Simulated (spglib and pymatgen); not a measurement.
Space group Cmcm (No. 63); a = 12.696 Å, b = 7.344 Å, c = 9.342 Å, α = β = γ = 90.00°

| atom | site | symmetry | x | y | z |
|---|---|---|---|---|---|
| Lu | 8g | ..m | 0.1642 | 0.1674 | 0.2500 |
| Ga | 16h | 1 | 0.3325 | 0.3337 | 0.0730 |
| Ga | 8f | m.. | 0.0000 | 0.3334 | 0.0588 |
| Ga | 4c | m2m | 0.0000 | 0.1195 | 0.7500 |
| Ga | 8g | ..m | 0.3921 | 0.0563 | 0.2500 |
| Co | 4a | 2/m.. | 0.0000 | 0.0000 | 0.0000 |
| Co | 8e | 2.. | 0.3283 | 0.0000 | 0.0000 |

Primitive lattice vectors (Å):
```
 6.3482  -3.6718   0.0000
 6.3482   3.6718   0.0000
 0.0000   0.0000   9.3424
```

Compute the reciprocal basis b1, b2, b3 (a_i·b_j = 2π δ_ij).

rows in 1/Å:
```
 0.4949  -0.8556   0.0000
 0.4949   0.8556   0.0000
 0.0000   0.0000   0.6725
```

Zone volume 0.5695 Å⁻³.

How many irreducible k-points remain of a Γ-centred 7×7×5 mesh, with time reversal?

48 of 245.

The structure is the DFT-relaxed one (GGA, GGA+U or r2SCAN) of Materials Project entry mp-1194094. (spglib and pymatgen; tolerance 0.01 Å.)
